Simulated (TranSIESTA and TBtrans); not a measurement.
## anthracene-2,6-diyl held by thiolate S between the apex atoms of two Al(100) rods

Device: anthracene-2,6-diyl held by thiolate S between the apex atoms of two Al(100) rods. Leads: fcc Al rod along [100], layers of 5 and 4 atoms, a = 4.04 Å. Geometry: as built, not relaxed. Transport runs along z; the first 18 and the last 18 of the 93 atoms are the lead cells, repeated to infinity.

```xyz
93
Lattice="14.213 0.000 0.000 0.000 14.213 0.000 0.000 0.000 44.282" Properties=species:S:1:pos:R:3 pbc="F F T"
Al     7.107     7.107     0.000
Al     9.963     7.107     0.000
Al     7.107     9.963     0.000
Al     4.250     7.107     0.000
Al     7.107     4.250     0.000
Al     8.535     8.535     2.020
Al     5.678     8.535     2.020
Al     8.535     5.678     2.020
Al     5.678     5.678     2.020
Al     7.107     7.107     4.040
Al     9.963     7.107     4.040
Al     7.107     9.963     4.040
Al     4.250     7.107     4.040
Al     7.107     4.250     4.040
Al     8.535     8.535     6.060
Al     5.678     8.535     6.060
Al     8.535     5.678     6.060
Al     5.678     5.678     6.060
Al     7.107     7.107     8.080
Al     9.963     7.107     8.080
Al     7.107     9.963     8.080
Al     4.250     7.107     8.080
Al     7.107     4.250     8.080
Al     8.535     8.535    10.100
Al     5.678     8.535    10.100
Al     8.535     5.678    10.100
Al     5.678     5.678    10.100
Al     7.107     7.107    12.120
Al     9.963     7.107    12.120
Al     7.107     9.963    12.120
Al     4.250     7.107    12.120
Al     7.107     4.250    12.120
Al     8.535     8.535    14.140
Al     5.678     8.535    14.140
Al     8.535     5.678    14.140
Al     5.678     5.678    14.140
Al     7.107     7.107    16.160
S      9.017     7.954    17.122
C      8.568     7.319    18.734
C      8.976     6.038    19.118
C      8.629     5.536    20.376
C      7.869     6.315    21.262
C      7.517     5.818    22.525
C      6.758     6.601    23.408
C      6.403     6.108    24.673
C      5.645     6.894    25.548
S      5.197     6.260    27.161
C      5.238     8.176    25.164
C      5.584     8.678    23.907
C      6.344     7.898    23.020
C      6.696     8.395    21.757
C      7.456     7.613    20.875
C      7.810     8.106    19.609
H      9.562     5.428    18.443
H      8.954     4.541    20.655
H      7.834     4.824    22.822
H      6.713     5.116    24.982
H      4.651     8.786    25.840
H      5.259     9.673    23.628
H      6.379     9.390    21.460
H      7.500     9.097    19.300
Al     7.107     7.107    28.122
Al     8.535     8.535    30.142
Al     5.678     8.535    30.142
Al     8.535     5.678    30.142
Al     5.678     5.678    30.142
Al     7.107     7.107    32.162
Al     9.963     7.107    32.162
Al     7.107     9.963    32.162
Al     4.250     7.107    32.162
Al     7.107     4.250    32.162
Al     8.535     8.535    34.182
Al     5.678     8.535    34.182
Al     8.535     5.678    34.182
Al     5.678     5.678    34.182
Al     7.107     7.107    36.202
Al     9.963     7.107    36.202
Al     7.107     9.963    36.202
Al     4.250     7.107    36.202
Al     7.107     4.250    36.202
Al     8.535     8.535    38.222
Al     5.678     8.535    38.222
Al     8.535     5.678    38.222
Al     5.678     5.678    38.222
Al     7.107     7.107    40.242
Al     9.963     7.107    40.242
Al     7.107     9.963    40.242
Al     4.250     7.107    40.242
Al     7.107     4.250    40.242
Al     8.535     8.535    42.262
Al     5.678     8.535    42.262
Al     8.535     5.678    42.262
Al     5.678     5.678    42.262
```

Method: TranSIESTA and TBtrans, PBE, SZP numerical orbitals (energy shift 0.15 eV), PseudoDojo norm-conserving scalar-relativistic potentials, mesh cutoff 150 Ry, 300 K, no spin polarisation, no spin-orbit coupling; self-consistent non-equilibrium Green functions.

- Conductance at 300 K (G0 = 2e²/h) = 0.0089
- Thermopower (μV/K) = -76
- Mean T from −0.5 to 0.5 eV = 0.11

Energies count from the leads' Fermi level. Transmissions are for one spin of a degenerate pair. The energy step is 0.02 eV; narrower resonances are cut or missed.

```tsv
E (eV)	T	lead channels
-2.50	0.23	6
-2.40	0.096	6
-2.30	0.048	6
-2.20	0.042	6
-2.10	0.041	6
-2.00	0.041	5
-1.90	0.060	6
-1.80	0.33	2
-1.70	0.14	3
-1.60	0.074	3
-1.50	0.16	8
-1.40	0.93	7
-1.30	0.20	7
-1.20	0.048	7
-1.10	0.020	7
-1.00	0.011	9
-0.90	0.0062	9
-0.80	0.0077	9
-0.70	0.0053	9
-0.60	0.0044	9
-0.50	0.0039	7
-0.40	0.0029	7
-0.30	0.0020	7
-0.20	0.0018	7
-0.10	0.0031	7
0.00	0.0076	7
0.10	0.020	8
0.20	0.040	8
0.30	0.097	8
0.40	0.37	8
0.50	0.85	7
0.60	0.14	5
0.70	0.0020	3
0.80	0.040	3
0.90	1.9e-5	2
1.00	0.00053	2
1.10	0.00036	3
1.20	0.00016	band edge
1.30	0.00032	band edge
1.40	0.00033	9
1.50	0.00076	9
1.60	0.0022	9
1.70	0.0077	9
1.80	0.036	9
1.90	0.41	9
2.00	0.61	8
2.10	0.14	8
2.20	0.22	12
2.30	0.16	12
2.40	0.11	12
2.50	0.10	10
```

The leads' channel count changes near 0.03 eV, within the thermal window, so values at the Fermi level hang on where that band edge falls. Semilocal functionals put molecular levels too close to the Fermi level and tend to overestimate such conductances.
